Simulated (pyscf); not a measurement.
This saddle point was located with ωB97X-D3(BJ)/def2-SVP in PySCF.

```xyz
10

Ge    -2.0774     0.2105    -0.2837
O     -0.1027     0.1059     0.0953
B      0.9571    -0.6076    -0.3978
H     -2.9450    -0.4159     0.7993
H     -1.8480    -0.8665    -1.3774
H     -2.5012     1.4926    -0.9871
H      2.0401    -0.4053     0.0886
H      0.7327    -1.3895    -1.2853
Cl    -1.3147     1.8477     1.6563
H     -0.0998     0.8253     0.8630
```
Charge 0, spin multiplicity 1.

Surface: singlet, charge 0. Lowest wavenumbers (cm⁻¹): 217i, 90, 190, 201, 323.

Question: What reaction is this the transition state of?

Answer: `[BH2][O][GeH3]` + `[ClH]` ⇌ `[Cl][GeH3]` + `[BH2][OH]`, a four-centre exchange read from left to right: Ge–O, Cl–H broken and Cl–Ge, H–O formed. At ωB97M-D3(BJ)/def2-TZVP it lies +12.5 kcal/mol from the left side and +24.3 kcal/mol from the right (each side as separated species at their lowest minima found). On the reactant side the descent ends in a complex, 5.8 kcal/mol under the separated species and 17.2 kcal/mol under the saddle at ωB97X-D3(BJ)/def2-TZVP. On the product side the descent ends in a complex, 4.4 kcal/mol under the separated species and 28.5 kcal/mol under the saddle at ωB97X-D3(BJ)/def2-TZVP. One saddle was located; it need not be the lowest between these sides. Elements up to Kr have no core potential and no relativistic terms here.
